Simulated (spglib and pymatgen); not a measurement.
Pr$_{7}$C$_{3}$Br$_{10}$: a form to analyse

An unreduced description of a crystal follows.

```cif
data_C6Br20Pr14
_chemical_formula_sum 'Br20 C6 Pr14'
_space_group_name_H-M_alt 'P 1'
_space_group_IT_number 1
_cell_length_a 13.80486
_cell_length_b 19.36804
_cell_length_c 11.27281
_cell_angle_alpha 107.898
_cell_angle_beta 84.061
_cell_angle_gamma 34.232
loop_
_space_group_symop_operation_xyz
  'x, y, z'
loop_
_atom_site_label
_atom_site_type_symbol
_atom_site_fract_x
_atom_site_fract_y
_atom_site_fract_z
_atom_site_occupancy
Br1 Br 0.48379 0.91444 0.64480 1
Br2 Br 0.69139 0.15804 0.83820 1
Br3 Br 0.73929 0.31894 0.47860 1
Br4 Br 0.22909 0.51664 0.80110 1
Br5 Br 0.19439 0.94624 0.49650 1
Br6 Br 0.11449 0.41614 0.22520 1
Br7 Br 0.06069 0.65634 0.25780 1
Br8 Br 0.52649 0.47174 0.92350 1
Br9 Br 0.38519 0.20334 0.71860 1
Br10 Br 0.94609 0.55584 0.68190 1
Br11 Br 0.06849 0.25734 0.59900 1
Br12 Br 0.98079 0.12624 0.98650 1
Br13 Br 0.80849 0.44904 0.08940 1
Br14 Br 0.42489 0.36984 0.35430 1
Br15 Br 0.78999 0.86914 0.76440 1
Br16 Br 0.75029 0.70264 0.12870 1
Br17 Br 0.43589 0.75354 0.00440 1
Br18 Br 0.64869 0.60074 0.55950 1
Br19 Br 0.36669 0.62344 0.39360 1
Br20 Br 0.10669 0.81514 0.88400 1
C1 C 0.27879 0.06654 0.16220 1
C2 C 0.59079 0.05574 0.20040 1
C3 C 0.89639 0.00594 0.32080 1
C4 C 0.58439 0.01674 0.28260 1
C5 C 0.88879 0.96804 0.40380 1
C6 C 0.28639 0.10444 0.07920 1
Pr1 Pr 0.69479 0.85014 0.00740 1
Pr2 Pr 0.56949 0.95304 0.41440 1
Pr3 Pr 0.43579 0.87624 0.87300 1
Pr4 Pr 0.92589 0.06124 0.18310 1
Pr5 Pr 0.28149 0.17294 0.94220 1
Pr6 Pr 0.48039 0.22234 0.47560 1
Pr7 Pr 0.89369 0.89954 0.54080 1
Pr8 Pr 0.73939 0.19624 0.61000 1
Pr9 Pr 0.17049 0.27394 0.36190 1
Pr10 Pr 0.86999 0.33214 0.25640 1
Pr11 Pr 0.30519 0.74034 0.22660 1
Pr12 Pr 0.60569 0.11944 0.06860 1
Pr13 Pr 0.00469 0.79854 0.12110 1
Pr14 Pr 0.24929 0.01124 0.29990 1
```

**Question.** Find the space group, the conventional cell and the occupied Wyckoff positions.

**Answer.** Triclinic, point group -1, Pearson symbol aP40; the primitive cell holds 40 atoms. Sites, in one of the equivalent choices of origin:

Space group P-1 (No. 2); a = 9.180 Å, b = 11.117 Å, c = 13.479 Å, α = 86.21°, β = 72.27°, γ = 66.69°

```
atom  site  symmetry       x       y       z
----  ----  --------  ------  ------  ------
Pr      2i         1  0.4068  0.2190  0.5783
Pr      2i         1  0.0590  0.3827  0.8206
Pr      2i         1  0.6870  0.5480  0.0789
Pr      2i         1  0.0716  0.2439  0.1013
Pr      2i         1  0.6951  0.4166  0.3633
Pr      2i         1  0.3197  0.7085  0.3118
Pr      2i         1  0.4687  0.0640  0.8306
C       2i         1  0.3953  0.2695  0.7670
C       2i         1  0.0184  0.4394  0.0227
C       2i         1  0.3578  0.3904  0.7215
Br      2i         1  0.3285  0.4544  0.4344
Br      2i         1  0.0595  0.3636  0.2980
Br      2i         1  0.0564  0.2535  0.6256
Br      2i         1  0.7163  0.2792  0.1709
Br      2i         1  0.3185  0.5792  0.1219
Br      2i         1  0.4418  0.1900  0.0353
Br      2i         1  0.4816  0.0649  0.3663
Br      2i         1  0.1095  0.1038  0.9068
Br      2i         1  0.1777  0.9749  0.2256
Br      2i         1  0.7718  0.1550  0.4832
```

Structure: Materials Project mp-1202671, relaxed with DFT. Worked out with spglib and pymatgen to 0.01 Å.
